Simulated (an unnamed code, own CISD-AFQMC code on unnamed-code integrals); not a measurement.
HFSi, SMILES `F[SiH]` (lower singlet) (charge 0, multiplicity 1). This singlet lies 1.68 eV below the relaxed triplet at the level composite: frozen-core CCSD(T) with HF/cc-pVQZ and the correlation energy extrapolated as X^-3 from cc-pVTZ and cc-pVQZ, plus CCSDT(Q) minus CCSD(T) in cc-pVDZ // PBE0-D3(BJ)/def2-TZVP (unnamed code).

Cartesian coordinates (Å):
SMILES: F[SiH]
```xyz
3

F      1.2064    -0.2928     0.0000
Si    -0.0655     0.6980     0.0000
H     -1.1409    -0.4053     0.0000
```
Charge 0, spin multiplicity 1.

Frozen-core correlation energies in cc-pVTZ at a geometry from PBE0-D3(BJ)/def2-TZVP, on an HF energy of -389.00488 Ha (<S^2> = 0.00, restricted and unstable towards unrestricted orbitals). Wave-function levels are from the unnamed code, the walk from an own CISD-AFQMC code on the unnamed code integrals (time step 0.005/Ha, trial state from CCSD amplitudes, largest double 0.09).

| level | correlation energy (mHa) |
|---|---|
| MP2 | -354.1 |
| CCSD | -371.8 |
| CCSD(T) | -383.1 |

Problem. What correlation energy does phaseless AFQMC give, and where does it lie among these levels?

Solution. -384.6 ± 0.3 mHa (one standard error). AFQMC minus each level: MP2 -30.6 mHa, CCSD -12.8 mHa, CCSD(T) -1.5 mHa.
